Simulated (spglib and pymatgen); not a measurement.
Space group P-1 (No. 2); a = 7.2535 Å, b = 7.4840 Å, c = 9.7027 Å, α = 69.55°, β = 80.60°, γ = 61.33°

```
atom  site  symmetry       x       y       z
----  ----  --------  ------  ------  ------
Na      2i         1  0.7886  0.2196  0.4499
Na      2i         1  0.4726  0.2602  0.7504
Na      2i         1  0.0446  0.7966  0.1719
Ca      2i         1  0.5392  0.2480  0.1168
B       2i         1  0.1492  0.2693  0.2892
B       2i         1  0.1787  0.1169  0.0854
B       2i         1  0.2828  0.4475  0.3978
B       2i         1  0.8400  0.4002  0.1305
B       2i         1  0.2351  0.1345  0.5595
O       2i         1  0.2777  0.9653  0.0225
O       2i         1  0.0723  0.5974  0.7556
O       2i         1  0.7584  0.0045  0.3085
O       2i         1  0.2700  0.1346  0.1920
O       2i         1  0.9679  0.2638  0.0484
O       2i         1  0.2980  0.6223  0.3788
O       2i         1  0.2465  0.4057  0.2768
O       2i         1  0.6345  0.5132  0.1021
O       2i         1  0.3008  0.2914  0.5364
O       2i         1  0.1585  0.1294  0.4393
```

Q: List the strongest reflections for Fe Kα radiation (λ = 1.93735 Å).

A: Simulated powder pattern, Fe Kα, λ = 1.93735 Å (kinematic, ideal powder, no thermal factors, no anomalous dispersion; the 30 strongest lines at most, above 1 %, up to 2θ = 90°):

```tsv
2θ (°)	d (Å)	I/Imax (%)	hkl
12.23	9.091	19	(001)
18.24	6.112	33	(011)
21.47	5.201	16	(101)
24.73	4.524	27	(0 -1 1)
30.05	3.736	17	(121)
34.97	3.224	29	(0 -1 2)
35.21	3.203	13	(1 1 -2)
35.45	3.182	13	(200)
35.56	3.172	100	(-1 1 2)
35.95	3.139	19	(013)
36.20	3.118	35	(020)
37.38	3.023	86	(220)
37.57	3.008	71	(-2 0 1)
37.70	2.998	27	(201)
39.99	2.833	17	(123)
43.02	2.642	75	(2 2 -1)
43.18	2.632	56	(1 -1 2)
43.74	2.600	23	(202)
44.87	2.538	29	(213)
51.53	2.228	17	(3 1 -1)
54.81	2.105	15	(331)
56.78	2.037	48	(033)
60.98	1.909	21	(125)
61.12	1.905	14	(115)
61.43	1.897	19	(0 -2 3)
63.39	1.844	13	(324)
66.25	1.773	14	(342)
66.28	1.772	18	(-2 1 4)
66.36	1.770	16	(3 1 -3)+(422)
75.01	1.591	15	(016)+(400)
```

Coordinates from mp-614628 of the Materials Project (computed, not measured). Worked out with spglib and pymatgen to 0.01 Å.
